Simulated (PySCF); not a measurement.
Gas-phase reaction: GeF3 + F ⇌ GeF4

Energies from PySCF (xtb for GFN2), thermal terms from the rigid-rotor harmonic-oscillator model, ideal gas at 1 bar. † marks an energy on the PBE0/def2-TZVP geometry and frequencies; other levels use their own. 6-31G* has spherical d functions here. Open shells (unrestricted): GeF3 (multiplicity 2), F (multiplicity 2); the rest are closed-shell singlets. GFN2 has no spin-polarisation term. Spin-orbit splitting is ignored; it lowers the true energy and changes the entropy of F. B3LYP is the form with VWN-RPA correlation. Ge: all electrons, no relativistic terms. GeF3: computed as isolated molecules; such fragments, hydroxides, amides, oligomers or adducts are transient or little studied in the gas.

M06-2X/def2-TZVP† gives ΔH°(298 K) = -540 kJ.

Task: What do GFN2-xTB, B3LYP/6-31G*, PBE0/def2-TZVP give?

Result: GFN2-xTB: -385 kJ; B3LYP/6-31G*: -503 kJ; PBE0/def2-TZVP: -510 kJ. For scale, ΔH°(298 K) is -540 kJ at this level, -524 kJ at ωB97M-V/def2-TZVP†, and runs from -606 to -372 kJ over the 20 levels computed.
